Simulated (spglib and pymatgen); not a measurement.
The cell below is in an arbitrary setting: basis, origin, orientation and order of atoms are not standard.

```
CELL_PARAMETERS angstrom
      0.00000    -6.81879     0.00000
     -6.81879    -3.40940    -3.40940
      0.00000    -3.40940    -3.40940
ATOMIC_POSITIONS crystal
  Co 0.31977 0.72722 0.07243
  Co 0.31977 0.72722 0.57367
  Co 0.81977 0.22722 0.07367
  Co 0.57039 0.97784 0.82181
  Co 0.06915 0.97784 0.32305
  Co 0.81977 0.22722 0.57243
  Co 0.07039 0.47784 0.32181
  Co 0.56915 0.47784 0.82305
  Nb 0.81977 0.60253 0.94774
  Nb 0.31977 0.10253 0.44774
  Zr 0.31977 0.35253 0.69774
  Zr 0.81977 0.85253 0.19774
```

Find the space group, the conventional cell and the occupied Wyckoff positions.

Cubic, point group -43m, Pearson symbol cF24; the primitive cell holds 6 atoms. Sites, in one of the equivalent choices of origin:

Space group F-43m (No. 216); a = b = c = 6.819 Å, α = β = γ = 90.00°

| atom | site | symmetry | x | y | z |
|---|---|---|---|---|---|
| Zr | 4a | -43m | 0.0000 | 0.0000 | 0.0000 |
| Nb | 4d | -43m | 0.7500 | 0.7500 | 0.7500 |
| Co | 16e | .3m | 0.3747 | 0.3747 | 0.3747 |

Coordinates from mp-1215214 of the Materials Project (computed, not measured). Worked out with spglib and pymatgen to 0.01 Å.
